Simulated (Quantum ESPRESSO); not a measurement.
Output of a Quantum ESPRESSO run (abridged):

```
     Message from routine setup:
     using ibrav=0 with symmetry is DISCOURAGED, use correct ibrav instead
     G-vector sticks info
     --------------------
     sticks:   dense  smooth     PW     G-vecs:    dense   smooth      PW
     Sum        1527     761    253                24285     8593    1677

     bravais-lattice index     =            0
     lattice parameter (alat)  =       8.3249  a.u.
     unit-cell volume          =     251.1297 (a.u.)^3
     number of atoms/cell      =            3
     number of atomic types    =            2
     number of electrons       =        22.00
     number of Kohn-Sham states=           15
     kinetic-energy cutoff     =      40.0000  Ry
     charge density cutoff     =     320.0000  Ry
     scf convergence threshold =      1.0E-10
     mixing beta               =       0.3000
     number of iterations used =            8  plain     mixing
     Exchange-correlation= SLA  PW   PBE  PBE
                           (   1   4   3   4   0   0   0)

     crystal axes: (cart. coord. in units of alat)
               a(1) = (  -0.354658   0.354658   0.865122 )
               a(2) = (   0.354658  -0.354658   0.865122 )
               a(3) = (   0.354658   0.354658  -0.865122 )

     reciprocal axes: (cart. coord. in units 2 pi/alat)
               b(1) = (  0.000000  1.409809  0.577953 )
               b(2) = (  1.409809  0.000000  0.577953 )
               b(3) = (  1.409809  1.409809  0.000000 )

     ./si_pbe_v1.uspp.F.UPF
     Pseudo is Ultrasoft + core correction, Zval =  4.0
     Using radial grid of  899 points,  6 beta functions with:
     Q(r) pseudized with  8 coefficients,  rinner =    0.900   0.900   0.900
                                                       0.900   0.900

     ./mo_pbe_v1.uspp.F.UPF
     Pseudo is Ultrasoft + core correction, Zval = 14.0
     Using radial grid of  889 points,  6 beta functions with:
     Q(r) pseudized with  6 coefficients,  rinner =    1.000   1.000   1.000
                                                       1.000   1.000

     atomic species   valence    mass     pseudopotential
     Si                4.00    28.08500     Si( 1.00)
     Mo               14.00    95.95000     Mo( 1.00)

     16 Sym. Ops., with inversion, found

   Cartesian axes

     site n.     atom                  positions (alat units)
         1        Si     tau(   1) = (   0.0000000   0.0000000   1.1498677  )
         2        Si     tau(   2) = (   0.0000000   0.0000000   0.5803755  )
         3        Mo     tau(   3) = (   0.0000000   0.0000000   0.0000000  )

     number of k points=   288  Marzari-Vanderbilt smearing, width (Ry)=  0.0037

     Number of k-points >= 100: set verbosity='high' to print them.

     Dense  grid:    24285 G-vectors     FFT dimensions: (  48,  48,  48)

     Smooth grid:     8593 G-vectors     FFT dimensions: (  36,  36,  36)

     Initial potential from superposition of free atoms

     starting charge      21.9976, renormalised to      22.0000

     Self-consistent Calculation

     iteration #  1     ecut=    40.00 Ry     beta= 0.30
     Davidson diagonalization with overlap
     ethr =  1.00E-02,  avg # of iterations =  3.6

     Threshold (ethr) on eigenvalues was too large:
     Diagonalizing with lowered threshold

     Davidson diagonalization with overlap
     ethr =  3.09E-04,  avg # of iterations =  2.7

     total energy              =    -158.62152444 Ry
     estimated scf accuracy    <       0.06292007 Ry

     iteration #  2     ecut=    40.00 Ry     beta= 0.30
     Davidson diagonalization with overlap
     ethr =  2.86E-04,  avg # of iterations =  2.1

     total energy              =    -158.62467567 Ry
     estimated scf accuracy    <       0.01726322 Ry

     iteration #  3     ecut=    40.00 Ry     beta= 0.30
     Davidson diagonalization with overlap
     ethr =  7.85E-05,  avg # of iterations =  1.6

     total energy              =    -158.62338075 Ry
     estimated scf accuracy    <       0.00602168 Ry

   [... 8 blocks of this kind left out ...]

     iteration # 12     ecut=    40.00 Ry     beta= 0.30
     Davidson diagonalization with overlap
     ethr =  6.85E-13,  avg # of iterations =  5.6

     total energy              =    -158.62397317 Ry
     estimated scf accuracy    <          2.1E-10 Ry

     iteration # 13     ecut=    40.00 Ry     beta= 0.30
     Davidson diagonalization with overlap
     ethr =  6.85E-13,  avg # of iterations =  1.1

     End of self-consistent calculation

     Number of k-points >= 100: set verbosity='high' to print the bands.

     the Fermi energy is    17.5800 ev

!    total energy              =    -158.62397317 Ry
     estimated scf accuracy    <          7.5E-11 Ry
     smearing contrib. (-TS)   =      -0.00001467 Ry
     internal energy E=F+TS    =    -158.62395850 Ry

     The total energy is F=E-TS. E is the sum of the following terms:
     one-electron contribution =     -30.22864476 Ry
     hartree contribution      =      28.93463120 Ry
     xc contribution           =     -28.57743140 Ry
     ewald contribution        =    -128.75251354 Ry

     convergence has been achieved in  13 iterations

     Forces acting on atoms (cartesian axes, Ry/au):

     atom    1 type  1   force =     0.00000000    0.00000000    0.01149772
     atom    2 type  1   force =    -0.00000000    0.00000000   -0.01149772
     atom    3 type  2   force =     0.00000000    0.00000000    0.00000000

     Total force =     0.016260     Total SCF correction =     0.000003

          total   stress  (Ry/bohr**3)                   (kbar)     P=      226.94
   0.00143675  -0.00000000  -0.00000000          211.35       -0.00       -0.00
  -0.00000000   0.00143675  -0.00000000           -0.00      211.35       -0.00
  -0.00000000  -0.00000000   0.00175461           -0.00       -0.00      258.11

   JOB DONE.
```

Question: Reconstruct the input of this run.

Answer: Other spellings and defaults could give the same log, and not every line can be read from it. The input that was run (DFT, PBE, plane waves, GBRV 1.5 ultrasoft (PBE) pseudopotentials):

```fortran
&control
    calculation = 'scf'
    outdir = './work'
    pseudo_dir = './'
    tprnfor = .true.
    tstress = .true.
/
&system
    ibrav = 0
    nat = 3
    ntyp = 2
    ecutwfc = 40
    ecutrho = 320
    occupations = 'smearing'
    smearing = 'cold'
    degauss = 0.0036749
/
&electrons
    conv_thr = 1.0d-10
    mixing_beta = 0.3
/
ATOMIC_SPECIES
Si    28.0850  si_pbe_v1.uspp.F.UPF
Mo    95.9500  mo_pbe_v1.uspp.F.UPF
CELL_PARAMETERS angstrom
  -1.5623970000     1.5623970000     3.8111740000
   1.5623970000    -1.5623970000     3.8111740000
   1.5623970000     1.5623970000    -3.8111740000
ATOMIC_POSITIONS angstrom
Si    0.0000000000    0.0000000000    5.0655838104
Si    0.0000000000    0.0000000000    2.5567641896
Mo    0.0000000000    0.0000000000    0.0000000000
K_POINTS automatic
15 15 15  0 0 0
```

The starting cell comes from a database of computed structures (which also holds hypothetical and non-ambient phases and stackings), without a prior relaxation at this level. Its lattice was rescaled by a random factor within 2.5 % of one. Spin polarisation is off. With a pressure of about 23 GPa the cell is away from its equilibrium volume at this level.
